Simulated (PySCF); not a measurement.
Gas-phase reaction: 4 SiCl₃ + SiF₄ = 4 SiCl₃F + Si

Computed with PySCF (xtb for GFN2) and rigid-rotor harmonic-oscillator thermochemistry at 1 bar. † marks an energy on the PBE0/def2-TZVP geometry and frequencies; other levels use their own. MP2 and CCSD(T) freeze the core. 6-31G* has spherical d functions here. Open shells (unrestricted): SiCl₃ (multiplicity 2), Si (multiplicity 3, electronic degeneracy 9); the rest are closed-shell singlets. GFN2 has no spin-polarisation term. Spin-orbit splitting is ignored; it lowers the true energy and changes the entropy of Si. MP2 isn't extrapolated to the basis-set limit; its ΔH°(298 K) is -262.4 kJ in def2-SVP and -237.0 kJ in def2-TZVPP. CCSD(T) isn't extrapolated to the basis-set limit; its ΔH°(298 K) is -265.9 kJ in def2-SVP and -240.4 kJ in def2-TZVPP. The harmonic model lacks anharmonicity and excited electronic states, which grow with temperature; levels with a mode under 35 cm⁻¹ are left out.

```json
[
 {"level": "CCSD(T)/def2-SVP†", "ΔE electronic, kJ": "-271", "ΔH°(298 K), kJ": "-266", "ΔS°(298 K), J/K": "-69", "ΔG°(800 K), kJ": "-214"},
 {"level": "GFN2-xTB", "ΔE electronic, kJ": "-83", "ΔH°(298 K), kJ": "-80", "ΔS°(298 K), J/K": "-63", "ΔG°(800 K), kJ": "-34"},
 {"level": "HF/6-31G*", "ΔE electronic, kJ": "-201", "ΔH°(298 K), kJ": "-196", "ΔS°(298 K), J/K": "-70", "ΔG°(800 K), kJ": "-143"},
 {"level": "HF/def2-TZVP†", "ΔE electronic, kJ": "-180", "ΔH°(298 K), kJ": "-175", "ΔS°(298 K), J/K": "-69", "ΔG°(800 K), kJ": "-123"},
 {"level": "M06-2X/def2-TZVP†", "ΔE electronic, kJ": "-181", "ΔH°(298 K), kJ": "-176", "ΔS°(298 K), J/K": "-69", "ΔG°(800 K), kJ": "-124"},
 {"level": "MP2/def2-TZVPP†", "ΔE electronic, kJ": "-242", "ΔH°(298 K), kJ": "-237", "ΔS°(298 K), J/K": "-69", "ΔG°(800 K), kJ": "-185"},
 {"level": "PBE/def2-TZVP†", "ΔE electronic, kJ": "-149", "ΔH°(298 K), kJ": "-144", "ΔS°(298 K), J/K": "-69", "ΔG°(800 K), kJ": "-92"},
 {"level": "PBE0/def2-TZVP", "ΔE electronic, kJ": "-175", "ΔH°(298 K), kJ": "-170", "ΔS°(298 K), J/K": "-69", "ΔG°(800 K), kJ": "-118"},
 {"level": "ωB97M-V/def2-TZVP†", "ΔE electronic, kJ": "-249", "ΔH°(298 K), kJ": "-244", "ΔS°(298 K), J/K": "-69", "ΔG°(800 K), kJ": "-192"},
 {"level": "ωB97X-V/def2-TZVP†", "ΔE electronic, kJ": "-235", "ΔH°(298 K), kJ": "-230", "ΔS°(298 K), J/K": "-69", "ΔG°(800 K), kJ": "-178"}
]
```
ΔH° is lowest at CCSD(T)/def2-SVP† and highest at GFN2-xTB. No reference value is set beside these.
